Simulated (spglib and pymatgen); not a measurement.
Space group P6₃/mmc (No. 194); a = 5.4834 Å, b = 5.4834 Å, c = 4.3257 Å, α = 90.00°, β = 90.00°, γ = 120.00°

```json
[
 {"atom": "Tc", "site": "6h", "symmetry": "mm2", "x": "0.1596", "y": "0.3192", "z": "0.2500"},
 {"atom": "Rh", "site": "2d", "symmetry": "-6m2", "x": "0.6667", "y": "0.3333", "z": "0.2500"}
]
```

In the conventional cell, repeated periodically, the Tc atom at (0.1596, 0.3192, 0.2500) of the first cell is replaced by Sc; no atom relaxes.

### Question
What space group results, and how do the sites split?

### Answer
Orthorhombic, point group mm2 (order 4, from 24), Pearson symbol oS16. Geometry alone; nothing is said of energy. Sites in one of the equivalent settings:

Space group Amm2 (No. 38); a = 4.3257 Å, b = 5.4834 Å, c = 9.4976 Å, α = 90.00°, β = 90.00°, γ = 90.00°

```json
[
 {"atom": "Sc", "site": "2a", "symmetry": "mm2", "x": "0.0000", "y": "0.0000", "z": "0.1596"},
 {"atom": "Tc", "site": "2b", "symmetry": "mm2", "x": "0.5000", "y": "0.5000", "z": "0.3404"},
 {"atom": "Tc", "site": "4e", "symmetry": "m..", "x": "0.5000", "y": "0.2394", "z": "0.0798"},
 {"atom": "Tc", "site": "4d", "symmetry": "m..", "x": "0.0000", "y": "0.2606", "z": "0.4202"},
 {"atom": "Rh", "site": "2b", "symmetry": "mm2", "x": "0.5000", "y": "0.5000", "z": "0.8333"},
 {"atom": "Rh", "site": "2a", "symmetry": "mm2", "x": "0.0000", "y": "0.0000", "z": "0.6667"}
]
```

Coordinates from mp-861626 of the Materials Project (computed, not measured). (spglib and pymatgen; tolerance 0.01 Å.)
